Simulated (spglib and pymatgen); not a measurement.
Space group Pnma (No. 62); a = 5.7373 Å, b = 7.7566 Å, c = 5.6029 Å, α = β = γ = 90.00°

| atom | site | symmetry | x | y | z |
|---|---|---|---|---|---|
| Mn | 4b | -1 | 0.0000 | 0.0000 | 0.5000 |
| Bi | 4c | .m. | 0.0446 | 0.2500 | 0.0065 |
| O | 4c | .m. | 0.0348 | 0.7500 | 0.3959 |
| O | 8d | 1 | 0.2887 | 0.0487 | 0.3250 |

How many optical modes are there at Γ, of which symmetry, and which show in IR and Raman spectra?

Point group mmm, 20 atoms in the primitive cell, 60 modes. Γ = 7Ag + 5B1g + 7B2g + 5B3g + 8Au + 10B1u + 8B2u + 10B3u. Acoustic: B1u + B2u + B3u. IR active: 9B1u + 7B2u + 9B3u. Raman active: 7Ag + 5B1g + 7B2g + 5B3g. Silent: 8Au. (Labels as in phonopy's character tables, standard setting.)

Coordinates from mp-1105271 of the Materials Project (computed, not measured). Analysis: spglib and pymatgen, 0.01 Å.
